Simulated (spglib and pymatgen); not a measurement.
Space group Fm-3m (No. 225); a = b = c = 9.718 Å, α = β = γ = 90.00°

| atom | site | symmetry | x | y | z |
|---|---|---|---|---|---|
| Cs | 8c | -43m | 0.2500 | 0.2500 | 0.2500 |
| Cs | 4b | m-3m | 0.5000 | 0.5000 | 0.5000 |
| In | 4a | m-3m | 0.0000 | 0.0000 | 0.0000 |
| F | 24e | 4m.m | 0.0000 | 0.0000 | 0.2141 |

Q: List the strongest reflections for Cu Kα1 radiation (λ = 1.54056 Å).

A: Simulated powder pattern, Cu Kα1, λ = 1.54056 Å (kinematic, ideal powder, no thermal factors, no anomalous dispersion; the 30 strongest lines at most, above 1 %, up to 2θ = 90°):

| 2θ (°) | d (Å) | I/Imax (%) | hkl |
|---|---|---|---|
| 25.91 | 3.436 | 100 | (220) |
| 31.87 | 2.805 | 2.6 | (222) |
| 36.97 | 2.429 | 32 | (400) |
| 45.70 | 1.984 | 40 | (422) |
| 53.28 | 1.718 | 20 | (440) |
| 60.18 | 1.536 | 21 | (620) |
| 66.62 | 1.403 | 6.4 | (444) |
| 72.76 | 1.299 | 23 | (642) |
| 78.71 | 1.215 | 2.9 | (800) |
| 84.54 | 1.145 | 11 | (822)+(660) |

Coordinates from mp-1112970 of the Materials Project (computed, not measured). Worked out with spglib and pymatgen to 0.01 Å.
